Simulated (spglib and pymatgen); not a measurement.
Space group P-62m (No. 189); a = 7.424 Å, b = 7.424 Å, c = 3.899 Å, α = 90.00°, β = 90.00°, γ = 120.00°

| atom | site | symmetry | x | y | z |
|---|---|---|---|---|---|
| Er | 3g | m2m | 0.4056 | 0.4056 | 0.5000 |
| In | 3f | m2m | 0.0000 | 0.2576 | 0.0000 |
| Rh | 2c | -6.. | 0.3333 | 0.6667 | 0.0000 |
| Rh | 1b | -62m | 0.0000 | 0.0000 | 0.5000 |

Question: Do the factor-group analysis of the Γ-point phonons.

Answer: Point group -6m2, 9 atoms in the primitive cell, 27 modes. Γ = 2A1' + 2A2' + 7E' + A1'' + 4A2'' + 2E''. Acoustic: E' + A2''. IR active: 6E' + 3A2''. Raman active: 2A1' + 6E' + 2E''. Silent: 2A2' + A1''. (Labels as in phonopy's character tables, standard setting.)

Coordinates from mp-3141 of the Materials Project (computed, not measured). Worked out with spglib and pymatgen to 0.01 Å.
